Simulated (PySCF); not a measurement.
Gas-phase reaction: 4 Al(CH3)F2 + C2H4 + 2 C2H6 → 4 AlH(CH3)2 + 2 CF4

Energies from PySCF, thermal terms from the rigid-rotor harmonic-oscillator model, ideal gas at 1 bar. † marks an energy on the PBE0/def2-TZVP geometry and frequencies. MP2 and CCSD(T) freeze the core. All species are closed-shell singlets. Al(CH3)F2, AlH(CH3)2: computed as isolated molecules; such fragments, hydroxides, amides, oligomers or adducts are transient or little studied in the gas. MP2 isn't extrapolated to the basis-set limit. CCSD(T) isn't extrapolated to the basis-set limit.

```tsv
level	ΔH°(298 K), kJ
BLYP/def2-TZVP†	…
CCSD(T)/def2-TZVPP†	…
MP2/def2-SVP†	…
PBE0/def2-QZVP†	1524
PBE0/def2-SVP†	1345
r2SCAN/def2-TZVP†	1536
ωB97M-V/def2-TZVP†	1536
```

Fill in the missing entries.


- BLYP/def2-TZVP†, ΔH°(298 K), kJ: 1608
- CCSD(T)/def2-TZVPP†, ΔH°(298 K), kJ: 1592
- MP2/def2-SVP†, ΔH°(298 K), kJ: 1539
